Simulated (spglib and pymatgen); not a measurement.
Total pair distribution g(r) of the ideal crystal, all pairs weighted alike, broadened by a Gaussian of σ = 0.08 Å:

```
r (Å) | g(r)
      2.2 |  0.00
      2.3 |  0.01
      2.4 | # 0.17
      2.5 | ######### 1.15
      2.6 | ################ 2.03
      2.7 | ######### 1.16
      2.8 | ##### 0.63
      2.9 | ###### 0.73
      3.0 | ######## 1.08
      3.1 | ############### 1.92
      3.2 | ####################### 2.97
      3.3 | ############################## 3.93
      3.4 | ####################### 3.01
      3.5 | ######## 1.04
      3.6 | ######## 1.03
      3.7 | ####### 0.86
      3.8 | ### 0.45
      3.9 | ### 0.34
      4.0 | ### 0.34
      4.1 | ### 0.45
      4.2 | ### 0.35
      4.3 | # 0.10
      4.4 |  0.05
      4.5 | ## 0.23
      4.6 | #### 0.52
      4.7 | ########## 1.33
      4.8 | ################ 2.08
      4.9 | ########### 1.40
      5.0 | ####### 0.86
      5.1 | #### 0.56
      5.2 | ##### 0.62
      5.3 | ####### 0.86
      5.4 | ######### 1.19
      5.5 | ########### 1.41
      5.6 | ########### 1.40
      5.7 | ########### 1.40
      5.8 | ########## 1.32
      5.9 | ######## 1.06
      6.0 | ######### 1.15
```

Question: To which candidate does the pair distribution belong?
A. MnCoSn4, I422 (No. 97), a = b = 6.5592 Å, c = 5.4207 Å, α = β = γ = 90.00°
B. Dy2(InSn)3, Pmmm (No. 47), a = 4.6738 Å, b = 4.6853 Å, c = 9.3371 Å, α = β = γ = 90.00°
C. Dy2CoGe6, Amm2 (No. 38), a = 4.0658 Å, b = 4.0030 Å, c = 21.4047 Å, α = β = γ = 90.00°
D. Dy7Co6Sn23, P-3m1 (No. 164), a = b = 9.6641 Å, c = 9.8434 Å, α = β = 90.00°, γ = 120.00°

Answer: D, Dy7Co6Sn23, P-3m1 (No. 164), a = b = 9.6641 Å, c = 9.8434 Å, α = β = 90.00°, γ = 120.00°

Other candidates: MnCoSn4, DFT-relaxed, Materials Project mp-1221689; Dy2(InSn)3, DFT-relaxed, Materials Project mp-1225415; Dy2CoGe6, DFT-relaxed, Materials Project mp-1206031.

Coordinates from mp-1213064 of the Materials Project (computed, not measured). Analysis: spglib and pymatgen, 0.01 Å.
